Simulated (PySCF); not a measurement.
Gas-phase reaction: 2 AlCl2NH2 + 2 AlF3 + H2 = 2 AlF3.NH3 + 2 AlCl2

Computed with PySCF and rigid-rotor harmonic-oscillator thermochemistry at 1 bar. † marks an energy on the PBE0/def2-TZVP geometry and frequencies; other levels use their own. CCSD(T) freezes the core. 6-31G* has spherical d functions here. Open shells (unrestricted): AlCl2 (multiplicity 2); the rest are closed-shell singlets. B3LYP is the form with VWN-RPA correlation. Adducts (AlF3.NH3) have no counterpoise correction, and HF, PBE, BLYP, B3LYP and PBE0 lack dispersion. AlCl2NH2, AlF3.NH3: computed as isolated molecules; such fragments, hydroxides, amides, oligomers or adducts are transient or little studied in the gas. CCSD(T) isn't extrapolated to the basis-set limit; its ΔH°(298 K) is 60.5 kJ in def2-SVP and 111.7 kJ in def2-TZVPP. The harmonic model lacks anharmonicity and excited electronic states, which grow with temperature; levels with a mode under 35 cm⁻¹ are left out. Soft modes under 120 cm⁻¹ make the harmonic entropy rough for AlF3.NH3.

ΔH° and ΔS° at 298 K: B3LYP/def2-TZVP† 101 kJ, -50 J/K; CCSD(T)/def2-SVP† 60 kJ, -50 J/K; HF/6-31G* 4 kJ, -57 J/K.

Q: With the heat capacities included, give log10 K (1 bar) at 500, 600, 1600, 2000, 2500 K from B3LYP/def2-TZVP†, CCSD(T)/def2-SVP†, HF/6-31G*.

A: 
| T (K) | B3LYP/def2-TZVP† | CCSD(T)/def2-SVP† | HF/6-31G* |
|---|---|---|---|
| 500 | -13.3 | -9.0 | -3.6 |
| 600 | -11.6 | -8.0 | -3.6 |
| 1600 | -6.4 | -5.1 | -3.7 |
| 2000 | -5.8 | -4.7 | -3.7 |
| 2500 | -5.3 | -4.4 | -3.7 |
